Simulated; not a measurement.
# Mg on Cu(110): change of the work function, part 4 of 4

Wanted: Δφ(θ) for Mg/Cu(110), starting from the hollow site.

Plane-wave DFT, PBE, built-in PAW.

So far, work function, upper face (eV): step 2 (the clean slab) 4.43; step 3 (37 atoms, coverage 0.111 ML, cell 3x3) 3.91; step 4 (17 atoms, coverage 0.25 ML, cell 2x2) 3.53; step 5 (18 atoms, coverage 0.5 ML, cell 2x2) 3.05.

## (6) Adsorbate added, k-mesh 12×12×1, coverage 1 ML

System of this step: Mg/Cu(110). The cell holds 5 atoms: 4 Cu and 1 Mg. Cell: a = 3.610 Å, b = 2.553 Å, c = 23.533 Å, α = 90.0°, β = 90.0°, γ = 90.0°. Vacuum lies along c.

Another coverage, to see how the dipoles act on each other as their distance changes.

input.yaml

```yaml
crystal:
  lattice:
    - [3.61, 0.0, 0.0]
    - [0.0, 2.5526554801, 0.0]
    - [0.0, 0.0, 23.5327819368]
  atoms:
    - { symbol: Cu, position: [0.5, 0.5, 0.3824452215] }
    - { symbol: Cu, position: [0.0, 0.0, 0.4366813821] }
    - { symbol: Cu, position: [0.5, 0.5, 0.4941487881] }
    - { symbol: Cu, position: [0.0, 0.0, 0.5437113588] }
    - { symbol: Mg, position: [0.5, 0.5, 0.6175547785] }
kpoints:
  mp_grid: { grid: [12, 12, 1] }
hamiltonian:
  xc: pbe
scf:
  occupations: { method: fermi_dirac, width: 0.1 }
  convergence: { dr2_threshold: 1.0e-08 }
efield:
  axis: 3
  dipole_correction: true
  ramp_position: 0.97
  ramp_width: 0.06
relax:
  f_tol: 0.02
  max_steps: 60
  constraints: [{ sites: [0, 1] }]
output:
  write_potential: true
  write_density: true
  volumetric_format: npy
```

The run is started by

```bash
dft run input.yaml --threads 4 --pin off --max-ram 16384MiB --backend cpu --events-out ev --progress --plain --runs-dir out
```

Numbers of over 12 decimals in the logs are rounded to 6 here.

What it wrote:

```text
[...]
Crystal: 5 atoms, lattice volume = 216.857 Å³
Basis set: ecut = 420 eV, 4259 PW (Γ), exchange–correlation on 50×36×320 points (8 copies of the dense FFT grid, shifted against one another)
Bands: 52, of which v1, the nominal top of the filled ones, is band 43 counted from 1 (42 counted from 0)
Symmetry: 4 space group operations
[...]
--- Relaxed structure (4 steps of the walk, 4 accepted, 0 SCFs on fresh bases) ---
  F+E_penalty+E_count = -28422.92223483 eV   max|allowed force component| = 2.906e-3 eV/Å
  atoms:
    - { symbol: Cu, position: [0.5, 0.5, 0.3824452215] }
    - { symbol: Cu, position: [0.0, 0.0, 0.4366813821] }
    - { symbol: Cu, position: [0.5, 0.5, 0.491399] }
    - { symbol: Cu, position: [0.0, 0.0, 0.545693] }
    - { symbol: Mg, position: [0.5, 0.5, 0.610500] }
[key lines of the parts left out:]
SCF converged after 7 iterations
Free energy (F): -28422.922235 eV
Fermi energy:    1.567054 eV
Dipole field:    D = 0.030896 V/Å  (p = 0.037026 e·Å, saw-weighted, corrected)
Work function:   Φ+ = 3.6232 eV   Φ− = 4.3503 eV
```

It took 63 s on 4 threads of Arm Neoverse V1, shared host; peak memory 0.77 GiB; 4.1 min of CPU time.

Relaxation path:

```
step  energy less that of the first step (eV)  largest force component (eV/Å)
   1                                   0.0000                          0.5491
   2                                  -0.0376                          0.3261
   3                                  -0.0527                          0.0404
   4                                  -0.0529                          0.0029
```

Forces are held to the 4 operations that the run works with; a distortion that breaks them can't arise in this run.

The atoms that moved most (Å):

```
atom     dx     dy      dz  length
 Mg5  0.000  0.000  -0.166   0.166
 Cu3  0.000  0.000  -0.065   0.065
 Cu4  0.000  0.000   0.047   0.047
```

The relaxed structure:

```
Cu Mg
1.0
     3.61000    0.00000    0.00000
     0.00000    2.55266    0.00000
     0.00000    0.00000   23.53278
Cu Mg
4 1
Direct
  0.50000 0.50000 0.38245
  0.00000 0.00000 0.43668
  0.50000 0.50000 0.49140
  0.00000 0.00000 0.54569
  0.50000 0.50000 0.61050
```

Running mean over 1.276 Å of the planar mean; the ramp of the sawtooth is left out. Table of electron's electrostatic potential energy less the Fermi level by z:

```
z (Å)  electron's electrostatic potential energy less the Fermi level (eV)
    3                                                                 4.35
    4                                                                 4.35
    5                                                                 4.35
    6                                                                 4.33
    7                                                                 4.10
    8                                                                0.932
    9                                                                -7.49
   10                                                                -8.68
   11                                                                -8.73
   12                                                                -8.84
   13                                                                -8.18
   14                                                                -7.50
   15                                                                -3.88
   16                                                                 2.40
   17                                                                 3.46
   18                                                                 3.60
   19                                                                 3.62
   20                                                                 3.62
```

The relaxation took 4 steps and lowered the energy by 0.053 eV; the largest force on the free atoms ends at 0.0029 eV/Å.

The covered face has 3.62 eV, -0.81 eV against the clean one; the bare back face has moved by -0.08 eV, a measure of how thin the slab is.

## (7) Work function against coverage

This step: plane-wave DFT, PBE, built-in PAW; work function against coverage.

The runs are now put side by side.

This step gave:

- work function of the clean face: 4.434 eV
- largest change of the work function: -1.386 eV

The work function of the covered face by coverage:

```
coverage (adsorbates/nm²)  work function of the covered face (eV)
                     0.00                                    4.43
                     1.21                                    3.91
                     2.71                                    3.53
                     5.43                                    3.05
                    10.85                                    3.62
```

The dipole per adsorbate comes from the change of the cell's dipole. Coverage, by row:

```
coverage (1/nm²)  coverage (ML)  work function (eV)  change (eV)  dipole per adsorbate, positive end outwards (debye)  mean height of the added atoms over the highest substrate atom (Å)
           1.206         0.1111               3.911      -0.5232                                                1.118                                                               1.413
           2.713           0.25               3.531      -0.9027                                                0.865                                                                 1.4
           5.426            0.5               3.048       -1.386                                                0.605                                                               1.438
           10.85              1               3.623      -0.8108                                                 0.18                                                               1.525
```

## (8) Results

```
work function of the clean face                        : 4.43 eV
work function at 0.11 ML                               : 3.91 eV
work function at 0.25 ML                               : 3.53 eV
work function at 0.5 ML                                : 3.05 eV
work function at 1 ML                                  : 3.62 eV
dipole per adsorbate at 0.11 ML, positive end outwards : 1.12 D
```

What this shows: Mg lowers the work function of Cu(110) at the lowest coverage, by 0.52 eV: the adsorbate layer has its positive end outwards. The dipole per adsorbate falls from 1.12 to 0.18 D as the layer fills. Neighbouring dipoles depolarise each other, and heights and bonding change with coverage too. The work function passes a minimum near 0.5 ML among the coverages run and rises again. The slab has 4 layers, at the tabulated experimental lattice constant, one starting site was run, and quantum-size effects of a slab this thin can reach one or two tenths of an eV.

[Logs are printed without paths, hosts, clocks, repeated set-up lines and the standing remarks that a program may print on its own settings, such as how far it seeks lower states.]

[Hosts, paths, dates, database ids (printed as entryN), source tags and the programs' standing remarks are cut or masked in the printed files.]

[Maps of the electrostatic potential energy from the program leave out the sawtooth potential of an applied field or a dipole correction, so their vacuum need not be flat; planar profiles and work functions include it.]
